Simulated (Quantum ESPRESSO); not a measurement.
```yaml
crystal:
  lattice:
    - [0.00000, 4.43053, 4.43053]
    - [4.43053, 0.00000, 4.43053]
    - [4.43053, 4.43053, 0.00000]
  atoms:
    - { symbol: Cs, position: [0.75000, 0.75000, 0.75000] }
    - { symbol: Cs, position: [0.25000, 0.25000, 0.25000] }
    - { symbol: Li, position: [0.50000, 0.50000, 0.50000] }
    - { symbol: In, position: [0.00000, 0.00000, 0.00000] }
    - { symbol: F, position: [0.75894, 0.24106, 0.24106] }
    - { symbol: F, position: [0.24106, 0.75894, 0.75894] }
    - { symbol: F, position: [0.24106, 0.75894, 0.24106] }
    - { symbol: F, position: [0.75894, 0.24106, 0.75894] }
    - { symbol: F, position: [0.24106, 0.24106, 0.75894] }
    - { symbol: F, position: [0.75894, 0.75894, 0.24106] }
```
The cell comes from the Materials Project (a computed structure). It is Cs2LiInF6 in Fm-3m; whether this form has been observed was not checked. Stability against distortions was not tested.

A lattice sum over point charges, one formal value an element (Cs +1, Li +1, In +3, F -1), with no Sternheimer factor, costs far less than a self-consistent run. Taken along the main axis of each site's self-consistent tensor, it gives:

```json
[
 {"site": "F (atoms 5, 6, 7, 8, 9, 10)", "V along that axis, point charges (a.u.)": "0.080"}
]
```

Task: How do the values of a PBE PAW density (pw.x of a modified build of Quantum ESPRESSO, JTH datasets) with the all-electron reconstruction of Petrilli and co-workers compare?

Result: 
```
site  Vzz, PAW (a.u.)  PAW over point charges
----  ---------------  ----------------------
F               0.999                      13
```
  Cores are frozen. Against all-electron runs on small test molecules, this scheme's |Vzz| missed by −6 to +4 % (−29 % in KF) on F.
